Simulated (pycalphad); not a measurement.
**Effect of Ni content in Cu-Ni**

CALPHAD calculation (pycalphad, COST 507 light-alloy database (1999)), 1 atm. The database dates from 1999; later assessments differ in places, in temperatures and in the compounds included. Phase fractions are per mole of atoms. Kinetics are ignored, which matters at the lower temperatures.

```csv
alloy,liquidus (K),first solid,solidus (K),phases at 750 K
Cu-6.855Ni (wt.%),1401,fcc,1387,fcc 1.00
Cu-10.32Ni (wt.%),1422,fcc,1401,fcc 1.00
Cu-13.8Ni (wt.%),(withheld),fcc,(withheld),fcc 1.00
Cu-20.81Ni (wt.%),1478,fcc,1440,fcc 1.00
Cu-42.36Ni (wt.%),1567,fcc,1515,fcc 1.00
```

Question: Fill in the missing entries.

Answer: 
- Cu-13.8Ni (wt.%), liquidus (K): 1441
- Cu-13.8Ni (wt.%), solidus (K): 1414
